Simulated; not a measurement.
The pair A = AsH3 (SMILES [AsH3]) (first 4 atoms), B = CH2F2 (SMILES FCF); geometry from B3LYP-D3(BJ)/def2-TZVP.
(charge 0, multiplicity 1):
```xyz
9

As     0.632    -0.239     0.267
H      1.435     1.002    -0.102
H     -0.677     0.537     0.306
H      0.439    -0.630    -1.194
F      0.750     1.218     3.317
C      0.343     0.085     3.959
F     -1.002    -0.046     3.788
H      0.552     0.196     5.024
H      0.839    -0.770     3.499
```

Cores are frozen in the correlated methods. Filled d and f shells under p-block atoms count as core. MP2 and its Hartree–Fock in aug-cc-pVTZ are density fitted.

The values were computed with an electronic-structure code (Gaussian basis) for Hartree–Fock, density functionals and correlated methods. Each number belongs to the level named beside it.

The counterpoise-corrected interaction energy is E(AB) − E(A in the pair's basis) − E(B in the pair's basis). Total energies (hartree):

```tsv
level	AB	A in the pair's basis	B in the pair's basis
HF/aug-cc-pVDZ	-2473.8319818	-2235.9006114	-237.9316339
MP2/aug-cc-pVDZ	-2474.5193812	-2236.0321533	-238.4852854
HF/aug-cc-pVTZ	-2473.9719625	-2235.9737087	-237.9985592
MP2/aug-cc-pVTZ	-2474.8251487	-2236.1340933	-238.6887100
CCSD(T)/aug-cc-pVDZ	-2474.5828697	-2236.0647775	-238.5162264
```

Question: Work out the counterpoise-corrected interaction energy at the basis-set limit: extrapolate the MP2 correlation part as X⁻³, take Hartree–Fock from the larger set, and add the CCSD(T) − MP2 difference of aug-cc-pVDZ.

Answer: 
1. Differences (1 hartree = 627.509 kcal/mol): HF/aug-cc-pVDZ 0.165; MP2/aug-cc-pVDZ -1.219; HF/aug-cc-pVTZ 0.192; MP2/aug-cc-pVTZ -1.472; CCSD(T)/aug-cc-pVDZ -1.171.
2. Correlation parts, MP2 less HF: -1.384 in aug-cc-pVDZ (X = 2), -1.663 in aug-cc-pVTZ (X = 3).
3. Limit (3³·(-1.663) − 2³·(-1.384))/(3³ − 2³) = -1.781; with HF/aug-cc-pVTZ it gives -1.589.
4. CCSD(T) less MP2 in aug-cc-pVDZ: 0.048.
Result: -1.54 kcal/mol, against -1.22 at MP2/aug-cc-pVDZ. It is an estimate of this method's limit, not of the exact value.

The program is a first-principles code.
